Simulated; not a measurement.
Input file for the program: R-r2SCAN/def2-TZVPPD on AsH3 (SMILES [AsH3]) with ghost functions, monomers drawn apart or pushed together. Files ending in .json are basis or fitting sets from the Basis Set Exchange.

Input for the program:
```yaml
crystal:
  periodic: [false, false, false]
  atoms:
    - {symbol: As, position_ang: [-0.16200513, 0.17629576, -0.31535778]}
    - {symbol: H, position_ang: [-1.20082346, -0.91808891, -0.51505773]}
    - {symbol: H, position_ang: [0.96449427, -0.83068732, -0.13223707]}
    - {symbol: H, position_ang: [0.09795560, 0.29750990, -1.81486621]}
basis:
  gaussian:
    orbitals: def2-TZVPPD.json
    ghost_atoms:
      - {symbol: C, position_ang: [-1.17192702, 0.74157649, 4.94069340]}
      - {symbol: Br, position_ang: [-1.01161608, -1.19913731, 4.72984260]}
      - {symbol: H, position_ang: [-1.00680347, 1.18443029, 3.96452737]}
      - {symbol: H, position_ang: [-0.41741868, 1.05612354, 5.65304167]}
      - {symbol: H, position_ang: [-2.17097701, 0.94876959, 5.30762983]}
hamiltonian:
  xc: {name: r2SCAN}
scf: {lower_state_search: off}
```

The head of its log:

```
Functional definition: r2SCAN
[...]
these checks for a lower state are left out or cut short: stability, starts, cluster_reference, orbital_swaps, neighbouring_geometries, increment
integrals: 0.18 GiB planned
1310 factors; their error is unknown
mean field: 1.11 GiB planned
mean field evaluation 1: about -60889.2095 eV, gradient 1.3e1 eV
mean field evaluation 2: about -60889.4621 eV, gradient 8.0e0 eV
```

Q: Predict the final total energy.

A: -2237.6504 hartree.
